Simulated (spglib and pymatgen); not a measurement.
Space group Pnma (No. 62); a = 9.0930 Å, b = 10.5329 Å, c = 13.4757 Å, α = 90.00°, β = 90.00°, γ = 90.00°

```csv
atom,site,symmetry,x,y,z
Rb,8d,1,0.0884,0.5200,0.3288
Rb,4c,.m.,0.0873,0.7500,0.0457
Zn,4c,.m.,0.3095,0.2500,0.1085
Br,4c,.m.,0.1609,0.2500,0.7652
Br,8d,1,0.1854,0.0575,0.0644
Br,4c,.m.,0.3653,0.2500,0.2826
Br,4c,.m.,0.0357,0.2500,0.4870
```

### Question
Treat the ions as point charges Rb +1, Zn +2, Br -1: what are the Madelung potentials and the lattice sum per formula unit?

### Answer
Ewald energy -47.44 eV per Rb3ZnBr5 (-4577 kJ/mol). Potentials: Rb (8d) -6.81 V, Rb (4c) -8.29 V, Zn (4c) -15.63 V, Br (4c at 0.161, 0.250, 0.765) 6.46 V, Br (8d) 8.66 V, Br (4c at 0.365, 0.250, 0.283) 9.04 V, Br (4c at 0.036, 0.250, 0.487) 8.89 V (zero of potential: the cell average). This is the point-charge term alone, without repulsion, polarisation or covalency.

Structure: Materials Project mp-505001, relaxed with DFT. Worked out with spglib and pymatgen to 0.01 Å.
